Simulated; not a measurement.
# Si on Ag(111): change of the work function, part 2 of 2

Aim: the work function of Ag(111) at several coverages of Si (hcp site), and the dipole that each adsorbate carries.

Plane-wave DFT, PBE, built-in PAW.

So far, work function, upper face (eV): step 2 (the clean slab) 4.47; step 3 (37 atoms, coverage 0.111 ML, cell 3x3) 4.64; step 4 (17 atoms, coverage 0.25 ML, cell 2x2) 4.80; step 5 (18 atoms, coverage 0.5 ML, cell 2x2) 4.84.

### Step 6. The covered slab, k-mesh 12×12×1, coverage 1 ML

System of this step: Si/Ag(111). The cell holds 5 atoms: 4 Ag and 1 Si. Its edges and angles: a = 2.892 Å, b = 2.892 Å, c = 27.268 Å, α = 90.0°, β = 90.0°, γ = 60.0°. Vacuum lies along c.

input.yaml

```yaml
crystal:
  lattice:
    - [2.8920667351, 0.0, 0.0]
    - [1.4460333675, 2.504603262, 0.0]
    - [0.0, 0.0, 27.2677377182]
  atoms:
    - { symbol: Ag, position: [0.0, 0.0, 0.3300603847] }
    - { symbol: Ag, position: [0.3333333333, 0.3333333333, 0.4166595234] }
    - { symbol: Ag, position: [0.6666666667, 0.6666666667, 0.5042604991] }
    - { symbol: Ag, position: [0.0, 0.0, 0.5926872785] }
    - { symbol: Si, position: [0.6666666667, 0.6666666667, 0.6699396153] }
kpoints:
  mp_grid: { grid: [12, 12, 1] }
hamiltonian:
  xc: pbe
scf:
  occupations: { method: fermi_dirac, width: 0.1 }
  convergence: { dr2_threshold: 1.0e-08 }
efield:
  axis: 3
  dipole_correction: true
  ramp_position: 0.97
  ramp_width: 0.06
relax:
  f_tol: 0.02
  max_steps: 60
  constraints: [{ sites: [0, 1] }]
output:
  bader: true
  write_potential: true
  write_density: true
  volumetric_format: npy
```

Started as:

```
$ dft run input.yaml --threads 4 --pin off --max-ram 12288MiB --backend cpu --events-out ev --progress --plain --runs-dir out
```

It took 20 s on 4 threads of Intel Xeon Platinum 8259CL at 2.50GHz (Skylake/Cascade Lake), shared host; peak memory 0.77 GiB.

Step by step:

```csv
step,energy less that of the first step (eV),largest force component (eV/Å)
1,0.0000,0.4720
2,-0.0270,0.1547
3,-0.0294,0.0195
```

Forces are held to the 6 operations that the run works with; a distortion that breaks them can't arise in this run.

The atoms that moved most (Å):

```csv
atom,dx,dy,dz,length
Si5,0.000,0.000,0.163,0.163
Ag4,0.000,0.000,0.034,0.034
Ag3,0.000,0.000,0.021,0.021
```

Running mean over 2.361 Å of the planar mean; the ramp of the sawtooth is left out. Table of electron's electrostatic potential energy less the Fermi level by z:

z (Å), electron's electrostatic potential energy less the Fermi level (eV) and a bar from the least value:
```
      3.5       4.46 #############################
      4.0       4.46 #############################
      4.5       4.46 #############################
      5.0       4.45 #############################
      5.5       4.44 #############################
      6.0       4.38 #############################
      6.5       4.20 #############################
      7.0       3.49 ###########################
      7.5       1.22 ######################
      8.0      -2.22 #############
      8.5      -4.91 #######
      9.0      -5.82 ####
      9.5      -5.98 ####
     10.0      -6.03 ####
     10.5      -6.06 ####
     11.0      -6.08 ####
     11.5      -6.03 ####
     12.0      -5.83 ####
     12.5      -5.67 #####
     13.0      -5.71 #####
     13.5      -5.86 ####
     14.0      -5.85 ####
     14.5      -5.68 #####
     15.0      -5.62 #####
     15.5      -5.82 ####
     16.0      -6.15 ####
     16.5      -6.50 ###
     17.0      -7.09 #
     17.5      -7.60 
     18.0      -7.21 #
     18.5      -6.55 ###
     19.0      -5.29 ######
     19.5      -2.01 ##############
     20.0       1.88 #######################
     20.5       3.91 ############################
     21.0       4.50 ##############################
     21.5       4.64 ##############################
     22.0       4.68 ##############################
     22.5       4.69 ##############################
     23.0       4.69 ##############################
     23.5       4.69 ##############################
     24.0       4.69 ##############################
```

The relaxation took 3 steps and lowered the energy by 0.029 eV; the largest force on the free atoms ends at 0.019 eV/Å.

The covered face has 4.69 eV, +0.23 eV against the clean one; the bare back face has moved by +0.01 eV, a measure of how thin the slab is.

### Step 7. Work function against coverage

This step: plane-wave DFT, PBE, built-in PAW; work function against coverage.

The runs are now put side by side.

Numbers from this step:

```yaml
work_function_of_the_clean_face: 4.469 eV
largest_change_of_the_work_function: 0.3687 eV
```

The work function of the covered face by coverage:

```csv
coverage (adsorbates/nm²),work function of the covered face (eV)
0.00,4.47
1.53,4.64
3.45,4.80
6.90,4.84
13.81,4.69
```

The dipole per adsorbate comes from the change of the cell's dipole. Coverage, by row:

```csv
coverage (1/nm²),coverage (ML),work function (eV),change (eV),"dipole per adsorbate, positive end outwards (debye)",mean height of the added atoms over the highest substrate atom (Å)
1.534,0.1111,4.636,0.1666,-0.272,1.759
3.451,0.25,4.805,0.3354,-0.195,1.572
6.903,0.5,4.838,0.3687,-0.149,1.883
13.81,1,4.695,0.2255,-0.042,2.235
```

### Step 8. The slab at 0.25 ML, atoms frozen

This step: plane-wave DFT, PBE, built-in PAW.

System of this step: Si/Ag(111). The cell holds 17 atoms: 16 Ag and 1 Si. Cell: a = 5.784 Å, b = 5.784 Å, c = 27.268 Å, α = 90.0°, β = 90.0°, γ = 60.0°. Vacuum lies along c.

To see where the charge goes, the covered slab, the bare substrate and the adsorbate layer are each run at the same frozen positions and on the same grid.

input.yaml

```yaml
crystal:
  lattice:
    - [5.7841334702, 1.0e-10, 0.0]
    - [2.892066735, 5.0092065241, 0.0]
    - [0.0, 0.0, 27.2677377182]
  atoms:
    - { symbol: Ag, position: [0.0, 0.0, 0.3300603847] }
    - { symbol: Ag, position: [0.1666666667, 0.1666666667, 0.4166595234] }
    - { symbol: Ag, position: [0.3333333333, 0.3333333333, 0.5040965551] }
    - { symbol: Ag, position: [0.0, 0.0, 0.6002649193] }
    - { symbol: Ag, position: [0.0, 0.5, 0.3300603847] }
    - { symbol: Ag, position: [0.1666666667, 0.6666666667, 0.4166595234] }
    - { symbol: Ag, position: [0.3321255697, 0.8339372152, 0.504927884] }
    - { symbol: Ag, position: [-0.0081453327, 0.5040726663, 0.592839098] }
    - { symbol: Ag, position: [0.5, 0.0, 0.3300603847] }
    - { symbol: Ag, position: [0.6666666667, 0.1666666667, 0.4166595234] }
    - { symbol: Ag, position: [0.8339372152, 0.3321255697, 0.504927884] }
    - { symbol: Ag, position: [0.5040726663, -0.0081453327, 0.592839098] }
    - { symbol: Ag, position: [0.5, 0.5, 0.3300603847] }
    - { symbol: Ag, position: [0.6666666667, 0.6666666667, 0.4166595234] }
    - { symbol: Ag, position: [0.8339372152, 0.8339372152, 0.504927884] }
    - { symbol: Ag, position: [0.5040726663, 0.5040726663, 0.592839098] }
    - { symbol: Si, position: [0.3333333333, 0.3333333333, 0.6579292496] }
kpoints:
  mp_grid: { grid: [6, 6, 1] }
hamiltonian:
  xc: pbe
scf:
  occupations: { method: fermi_dirac, width: 0.1 }
  convergence: { dr2_threshold: 1.0e-08 }
efield:
  axis: 3
  dipole_correction: true
  ramp_position: 0.97
  ramp_width: 0.06
output:
  write_potential: true
  write_density: true
  volumetric_format: npy
```

It took 37 s on 4 threads; peak memory 3.3 GiB; 2.4 min of CPU time.

Numbers from this step:

* energy at zero smearing: -122080.4475 eV
* work function, upper face: 4.805 eV
* work function, lower face: 4.530 eV
* dipole along the normal: -0.04390 e·Å
* step between the vacuum levels: 0.2742 eV

The work function of the upper face is 4.80 eV.

### Step 9. The substrate of the 0.25 ML cell alone

System of this step: Si/Ag(111), substrate alone, atoms held. The cell holds 16 atoms: 16 Ag. Cell: a = 5.784 Å, b = 5.784 Å, c = 27.268 Å, α = 90.0°, β = 90.0°, γ = 60.0°. Vacuum lies along c.

The second part, atoms unmoved.

input.yaml, as its differences from that of step 8:

```diff
@@ -22,3 +22,2 @@
     - { symbol: Ag, position: [0.5040726663, 0.5040726663, 0.592839098] }
-    - { symbol: Si, position: [0.3333333333, 0.3333333333, 0.6579292496] }
 kpoints:
```

Run time: 32 s. Hardware: 4 threads; peak memory 3.2 GiB; 2.1 min of CPU time.

Numbers from this step:

```
energy at zero smearing        : -121446.0486 eV
work function, upper face      : 4.475 eV
work function, lower face      : 4.442 eV
dipole along the normal        : -0.005283 e·Å
step between the vacuum levels : 0.03299 eV
```

The work function of the upper face is 4.48 eV.

### Step 10. The adsorbate layer of the 0.25 ML cell alone

System of this step: Si/Ag(111), adsorbate layer alone, atoms held. The cell holds 1 atom: 1 Si. Cell: a = 5.784 Å, b = 5.784 Å, c = 27.268 Å, α = 90.0°, β = 90.0°, γ = 60.0°. Vacuum lies along c.

The third part; a free layer of atoms may carry a moment, so spin is on.

input.yaml, the sections that differ from step 9:

```yaml
crystal:
  lattice:
    - [5.7841334702, 1.0e-10, 0.0]
    - [2.892066735, 5.0092065241, 0.0]
    - [0.0, 0.0, 27.2677377182]
  atoms:
    - { symbol: Si, position: [0.3333333333, 0.3333333333, 0.6579292496], spin: 1.0 }
magnetization:
  spin_polarized: true
# kpoints, hamiltonian, scf, efield, output: as in step 9
```

Elapsed: 8.2 s, on 4 threads; peak memory 0.99 GiB; 29 s of CPU time.

This step gave:

| Quantity | Value |
| --- | --- |
| energy at zero smearing | -631.3588 eV |
| total moment | 2.000 μB |
| site moments | 1.888 μB |
| work function, upper face | 4.600 eV |
| dipole along the normal | -4.23e-7 e·Å |

Site moment by atom:

```csv
atom,site moment (μB)
Si1,1.89
```

The free layer carries a moment of 2.0 μB a cell.

### Step 11. Density difference at 0.25 ML

This step: plane-wave DFT, PBE, built-in PAW; density difference on adsorption.

The densities of the parts are taken from that of the whole and averaged over planes; the first moment of what is left gives the step in the potential.

This step gave:

| Property | Result |
| --- | --- |
| largest charge moved | -0.003993 e/Å² |
| potential step from the moved charge | 0.2435 eV |

The electron density difference oscillates, so the rows of the table below give means over windows of 1 Å about each position, cut where the curve ends. Its maxima inside the range that stand out by 2 % of the span (Å: e/Å³): 9.8: 5.4e-4, 10.9: -8.6e-5, 12.9: 6.1e-4, 13.8: 3.5e-4, 14.6: 0.00139, 16.2: -0.00125, 17.2: 0.00806, 18.7: -4.5e-4. Its minima: 10.7: -3.6e-4, 11.4: -0.00123, 13.5: -2.2e-4, 14.1: 6.6e-5, 15.6: -0.00432, 16.6: -0.00354, 18.3: -8.4e-4, 19.3: -7.8e-4.

Planar mean, whole system less its parts. The electron density difference by z; means over each step:

z (Å), electron density difference (e/Å³) and a bar from the least value:
```
        5    0.00000 ##############
        6    0.00000 ##############
        7    0.00003 ##############
        8    0.00000 ##############
        9    0.00011 ##############
       10    0.00022 ###############
       11   -0.00052 ###########
       12   -0.00023 #############
       13    0.00028 ###############
       14    0.00041 ################
       15   -0.00052 ###########
       16   -0.00299 
       17    0.00346 ##############################
       18    0.00096 ##################
       19   -0.00064 ###########
       20   -0.00046 ############
       21   -0.00010 #############
       22   -0.00001 ##############
       23    0.00000 ##############
       24    0.00000 ##############
```

Planar mean, whole system less its parts. Electrons moved below z against z:

```csv
z (Å),electrons moved below z (e/Å²)
5,8.7e-8
6,1.4e-6
7,1.3e-5
8,6.3e-5
9,5.9e-5
10,4.0e-4
11,2.3e-4
12,-3.3e-4
13,-1.3e-4
14,-2.5e-5
15,7.5e-4
16,-0.00231
17,-0.00284
18,0.00151
19,9.0e-4
20,2.4e-4
21,3.9e-5
22,5.5e-6
23,1.3e-6
24,8.6e-7
25,8.2e-7
26,8.1e-7
27,8.1e-7
```

### Step 12. A changed input

This step: plane-wave DFT, PBE, built-in PAW.

System of this step: Si/Ag(111). The cell holds 5 atoms: 4 Ag and 1 Si. Cell: a = 2.892 Å, b = 2.892 Å, c = 27.268 Å, α = 90.0°, β = 90.0°, γ = 60.0°. Vacuum lies along c.

An input spoilt on purpose, to show how the run answers: it repeats the earlier run at 1 ML with scf.convergence.dr2_threshold from 1e-08 to 0.0, and scf.max_iter set to 75.

input.yaml

```yaml
crystal:
  lattice:
    - [2.8920667351, 0.0, 0.0]
    - [1.4460333675, 2.504603262, 0.0]
    - [0.0, 0.0, 27.2677377182]
  atoms:
    - { symbol: Ag, position: [0.0, 0.0, 0.3300603847] }
    - { symbol: Ag, position: [0.3333333333, 0.3333333333, 0.4166595234] }
    - { symbol: Ag, position: [0.6666666667, 0.6666666667, 0.5042604991] }
    - { symbol: Ag, position: [0.0, 0.0, 0.5926872785] }
    - { symbol: Si, position: [0.6666666667, 0.6666666667, 0.6699396153] }
kpoints:
  mp_grid: { grid: [12, 12, 1] }
hamiltonian:
  xc: pbe
scf:
  occupations: { method: fermi_dirac, width: 0.1 }
  convergence: { dr2_threshold: 0.0 }
  max_iter: 75
efield:
  axis: 3
  dipole_correction: true
  ramp_position: 0.97
  ramp_width: 0.06
relax:
  f_tol: 0.02
  max_steps: 60
  constraints: [{ sites: [0, 1] }]
output:
  bader: true
  write_potential: true
  write_density: true
  volumetric_format: npy
```

It took 0.03 s on 4 threads; peak memory 0.064 GiB.

The run ended with an error.

The program's message: “Error: invalid value for `scf.convergence.dr2_threshold`: must be finite and > 0; got 0 eV”

The fault put into the input: a threshold that can't be met.

### Step 13. A changed input

System of this step: Ag(111). The cell holds 4 atoms: 4 Ag. Its edges and angles: a = 2.892 Å, b = 2.892 Å, c = 25.084 Å, α = 90.0°, β = 90.0°, γ = 60.0°. Vacuum lies along c.

Another changed input: it repeats the earlier run at 0 ML with scf.eigensolver.kind to davidson, scf.lower_state_search to standard and scf.n_extra_bands to 8.

input.yaml, the sections that differ from step 12:

```yaml
crystal:
  lattice:
    - [2.8920667351, 0.0, 0.0]
    - [1.4460333675, 2.504603262, 0.0]
    - [0.0, 0.0, 25.084087803]
  atoms:
    - { symbol: Ag, position: [0.0, 0.0, 0.3587931947] }
    - { symbol: Ag, position: [0.3333333333, 0.3333333333, 0.4529310649] }
    - { symbol: Ag, position: [0.6666666667, 0.6666666667, 0.5470689351] }
    - { symbol: Ag, position: [0.0, 0.0, 0.6412068053] }
scf:
  occupations: { method: fermi_dirac, width: 0.1 }
  convergence: { dr2_threshold: 1.0e-08 }
  eigensolver: { kind: davidson }
  lower_state_search: standard
  n_extra_bands: 8
output:
  write_potential: true
  write_density: true
  volumetric_format: npy
# kpoints, hamiltonian, efield, relax: as in step 12
```

Run time: 15 s. Hardware: 4 threads; peak memory 0.73 GiB; 57 s of CPU time.

Relaxation path:

```csv
step,energy less that of the first step (eV),largest force component (eV/Å)
1,0.0000,0.1394
2,-0.0033,0.0588
3,-0.0046,0.0035
3,-0.0046,0.0035
```

Forces are held to the 6 operations that the run works with; a distortion that breaks them can't arise in this run.

The atoms that moved most (Å):

```csv
atom,dx,dy,dz,length
Ag4,0.000,0.000,0.077,0.077
Ag3,0.000,0.000,0.027,0.027
```

Final coordinates:

```
Ag
1.0
     2.89207    0.00000    0.00000
     1.44603    2.50460    0.00000
     0.00000    0.00000   25.08409
Ag
4
Direct
  0.00000 0.00000 0.35879
  0.33333 0.33333 0.45293
  0.66667 0.66667 0.54816
  0.00000 0.00000 0.64428
```

This step gave:

```yaml
energy_at_zero_smearing: -30361.5275 eV
work_function_upper_face: 4.469 eV
dipole_along_the_normal: -7.96e-4 e·Å
```

```csv
quantity,this run,earlier run,difference
"work function, upper face (eV)",4.469,4.469,-8.4e-5
dipole along the normal (e·Å),-7.96e-4,-8.00e-4,4.0e-6
```

Nothing in the table moves by 0.01 in its unit (for the dipole 0.5 % and 5e-5 e·Å). The run took 29 SCF cycles against 24.

### Step 14. Outcome

| Property | Result |
| --- | --- |
| work function of the clean face | 4.47 eV |
| work function at 0.11 ML | 4.64 eV |
| work function at 0.25 ML | 4.80 eV |
| work function at 0.5 ML | 4.84 eV |
| work function at 1 ML | 4.69 eV |
| dipole per adsorbate at 0.11 ML, positive end outwards | -0.27 D |
| step of the potential from the moved charge at 0.25 ML, upper less lower side, atoms held | 0.243 eV |

**Reading.** Si raises the work function of Ag(111) at the lowest coverage, by 0.17 eV: the adsorbate layer has its negative end outwards. The dipole per adsorbate falls from 0.27 to 0.04 D as the layer fills. Neighbouring dipoles depolarise each other, and heights and bonding change with coverage too. The slab has 4 layers, at the tabulated experimental lattice constant, one starting site was run, and quantum-size effects of a slab this thin can reach one or two tenths of an eV.

[Logs are printed without paths, hosts, clocks, repeated set-up lines and the standing remarks that a program may print on its own settings, such as how far it seeks lower states.]

[Hosts, paths, dates, database ids (printed as entryN), source tags and the programs' standing remarks are cut or masked in the printed files.]

[Maps of the electrostatic potential energy from the program leave out the sawtooth potential of an applied field or a dipole correction, so their vacuum need not be flat; planar profiles and work functions include it.]
